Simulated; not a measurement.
This concerns the energy of configuration A over configuration B. The value is E(A) − E(B).

Cell A: a periodic cell of Si (diamond, Fd-3m) with one planar defect parallel to (100), composition Si60, 59.8 Å² in cross-section and 20.8 Å long, its in-plane vectors held at the host's; spin state with PBE: run without spin, k-point mesh 3×3×1.
```yaml
crystal:
  lattice:
    - [7.73572, 0.00018, -0.01589]
    - [0.00018, 7.73369, 0.17778]
    - [2.85804, 1.44656, 20.83795]
  atoms:
    - { symbol: Si, position: [0.88371, 0.03457, 0.16251] }
    - { symbol: Si, position: [0.91121, 0.59683, 0.92187] }
    - { symbol: Si, position: [0.14859, 0.03957, 0.09162] }
    - { symbol: Si, position: [0.30681, 0.29294, 0.10385] }
    - { symbol: Si, position: [0.14814, 0.55200, 0.09135] }
    - { symbol: Si, position: [0.13614, 0.66417, 0.98279] }
    - { symbol: Si, position: [0.13620, 0.98193, 0.98318] }
    - { symbol: Si, position: [0.40557, 0.07856, 0.92086] }
    - { symbol: Si, position: [0.63476, 0.57937, 0.98455] }
    - { symbol: Si, position: [0.31234, 0.78970, 0.11474] }
    - { symbol: Si, position: [0.71986, 0.28438, 0.13938] }
    - { symbol: Si, position: [0.59546, 0.80581, 0.05274] }
    - { symbol: Si, position: [0.72544, 0.78126, 0.15025] }
    - { symbol: Si, position: [0.88402, 0.52213, 0.16273] }
    - { symbol: Si, position: [0.43674, 0.26831, 0.20136] }
    - { symbol: Si, position: [0.44170, 0.76587, 0.20992] }
    - { symbol: Si, position: [0.89599, 0.09223, 0.27095] }
    - { symbol: Si, position: [0.89609, 0.41002, 0.27129] }
    - { symbol: Si, position: [0.39747, 0.00760, 0.26933] }
    - { symbol: Si, position: [0.39750, 0.49474, 0.26956] }
    - { symbol: Si, position: [0.12075, 0.99380, 0.33173] }
    - { symbol: Si, position: [0.12100, 0.47734, 0.33222] }
    - { symbol: Si, position: [0.62661, 0.99559, 0.33324] }
    - { symbol: Si, position: [0.62620, 0.47466, 0.33367] }
    - { symbol: Si, position: [0.10186, 0.21767, 0.40125] }
    - { symbol: Si, position: [0.09446, 0.72067, 0.39413] }
    - { symbol: Si, position: [0.59360, 0.21716, 0.40294] }
    - { symbol: Si, position: [0.60742, 0.72052, 0.39441] }
    - { symbol: Si, position: [0.82572, 0.20191, 0.46503] }
    - { symbol: Si, position: [0.82611, 0.70355, 0.46283] }
    - { symbol: Si, position: [0.32290, 0.20075, 0.46774] }
    - { symbol: Si, position: [0.32744, 0.70510, 0.45870] }
    - { symbol: Si, position: [0.80202, 0.93494, 0.52956] }
    - { symbol: Si, position: [0.80229, 0.43808, 0.52873] }
    - { symbol: Si, position: [0.30126, 0.93075, 0.52955] }
    - { symbol: Si, position: [0.30200, 0.44239, 0.52786] }
    - { symbol: Si, position: [0.02710, 0.91735, 0.59534] }
    - { symbol: Si, position: [0.02928, 0.42306, 0.59346] }
    - { symbol: Si, position: [0.52834, 0.91770, 0.59515] }
    - { symbol: Si, position: [0.52764, 0.42283, 0.59345] }
    - { symbol: Si, position: [0.00512, 0.15679, 0.65877] }
    - { symbol: Si, position: [0.00293, 0.65108, 0.66064] }
    - { symbol: Si, position: [0.50387, 0.15645, 0.65895] }
    - { symbol: Si, position: [0.50458, 0.65133, 0.66066] }
    - { symbol: Si, position: [0.73095, 0.14346, 0.72455] }
    - { symbol: Si, position: [0.73023, 0.63182, 0.72625] }
    - { symbol: Si, position: [0.23021, 0.13922, 0.72454] }
    - { symbol: Si, position: [0.22991, 0.63607, 0.72537] }
    - { symbol: Si, position: [0.70936, 0.87348, 0.78636] }
    - { symbol: Si, position: [0.70478, 0.36909, 0.79541] }
    - { symbol: Si, position: [0.20654, 0.87224, 0.78907] }
    - { symbol: Si, position: [0.20611, 0.37061, 0.79127] }
    - { symbol: Si, position: [0.93040, 0.85651, 0.85286] }
    - { symbol: Si, position: [0.93777, 0.35347, 0.85998] }
    - { symbol: Si, position: [0.43867, 0.85700, 0.85117] }
    - { symbol: Si, position: [0.42479, 0.35364, 0.85970] }
    - { symbol: Si, position: [0.91143, 0.08034, 0.92239] }
    - { symbol: Si, position: [0.63469, 0.06652, 0.98477] }
    - { symbol: Si, position: [0.59055, 0.30824, 0.04418] }
    - { symbol: Si, position: [0.40607, 0.59950, 0.92044] }
```

Cell B: a periodic cell of Si (diamond, Fd-3m) with one planar defect parallel to (100), composition Si60, 59.8 Å² in cross-section and 20.7 Å long, its in-plane vectors held at the host's; spin state with PBE: run without spin, k-point mesh 3×3×1.
```
CELL_PARAMETERS angstrom
      7.73573     0.00000     0.00010
      0.00000     7.73572     0.01591
      0.00026     1.97612    20.72385
ATOMIC_POSITIONS crystal
  Si 0.99992 0.91592 0.99948
  Si 0.99990 0.58439 0.99983
  Si 0.50008 0.08459 0.99984
  Si 0.50009 0.41568 0.99948
  Si 0.24938 0.98615 0.07318
  Si 0.25057 0.48619 0.07309
  Si 0.75074 0.98646 0.07322
  Si 0.74931 0.48653 0.07313
  Si 0.24141 0.21937 0.13888
  Si 0.25921 0.71920 0.13890
  Si 0.75863 0.21968 0.13891
  Si 0.74081 0.71950 0.13894
  Si 0.00004 0.20199 0.20736
  Si 0.00002 0.70348 0.20127
  Si 0.50001 0.20362 0.20148
  Si 0.49999 0.70196 0.20769
  Si 0.00001 0.93210 0.26976
  Si 0.00002 0.43908 0.26976
  Si 0.49998 0.93937 0.26996
  Si 0.50000 0.43200 0.26999
  Si 0.24996 0.91824 0.33557
  Si 0.24985 0.41835 0.33560
  Si 0.75003 0.91811 0.33556
  Si 0.75017 0.41824 0.33560
  Si 0.24877 0.15106 0.40116
  Si 0.25108 0.65117 0.40117
  Si 0.75120 0.15094 0.40115
  Si 0.74890 0.65104 0.40117
  Si 0.99998 0.13334 0.46724
  Si 0.99999 0.63417 0.46654
  Si 0.49999 0.13420 0.46651
  Si 0.50000 0.63323 0.46721
  Si 0.99998 0.86619 0.53276
  Si 0.99998 0.36702 0.53207
  Si 0.49999 0.86708 0.53209
  Si 0.49999 0.36609 0.53278
  Si 0.25107 0.84918 0.59813
  Si 0.24876 0.34925 0.59814
  Si 0.74889 0.84931 0.59813
  Si 0.75119 0.34938 0.59815
  Si 0.24984 0.08197 0.66371
  Si 0.24994 0.58209 0.66373
  Si 0.75014 0.08209 0.66371
  Si 0.75000 0.58221 0.66373
  Si 0.99999 0.06122 0.72954
  Si 0.99998 0.56823 0.72953
  Si 0.49997 0.06841 0.72932
  Si 0.49995 0.56104 0.72933
  Si 0.99997 0.79681 0.79804
  Si 0.00000 0.29830 0.79195
  Si 0.49996 0.79836 0.79161
  Si 0.49995 0.29678 0.79783
  Si 0.25916 0.78116 0.86039
  Si 0.24135 0.28099 0.86043
  Si 0.74077 0.78085 0.86037
  Si 0.75857 0.28068 0.86038
  Si 0.25058 0.01410 0.92620
  Si 0.24932 0.51419 0.92613
  Si 0.74927 0.01379 0.92617
  Si 0.75078 0.51383 0.92609
```

Computed with an electronic-structure code (plane waves, PAW), the program's default PAW set, cutoff 420 eV, 500 eV for r2SCAN. The structures are at rest with PBE, within the held lattices; other levels are single points on them. HSE06 runs on coarser k-point meshes, mended by the PBE difference between the two meshes. Some cells are metallic or hold partly filled levels, where a hybrid on a coarse mesh is less sure. Neutral cells; Fermi-Dirac smearing of at most 0.05 eV in the solids, energies taken to zero width. The lattices are those relaxed with PBE, so at other levels the solids can be strained, which adds to the spread. Larger cells are relaxed from a start prepared with the learned potential CHGNet, on a coarser mesh till forces fall under 0.03 eV/Å, which some starts already meet. A dispersion term (D3(BJ), or D4 for r2SCAN) was computed beside these levels and is taken off wherever the name lacks it. No zero-point or thermal terms. Cells are local rest points, mostly with their start's symmetry. No correction for cell size. Cell B has symmetry C2/m within 0.02 Å and got no random move, so less symmetric positions, which may lie lower, weren't tried.

Problem. What is the computed value (r2SCAN)?

Solution. -4.18 eV for A less B, so A lies lower.

Problem. List the value at the remaining levels and say how far they part.

Solution. 
```csv
Method,value (eV),less r2SCAN
PBE,-3.59,0.59
HSE06,-4.59,-0.41
```

The levels shown span 1.00 eV, from HSE06 (-4.59) to PBE (-3.59).

The program is a quantum-chemistry and plane-wave code.
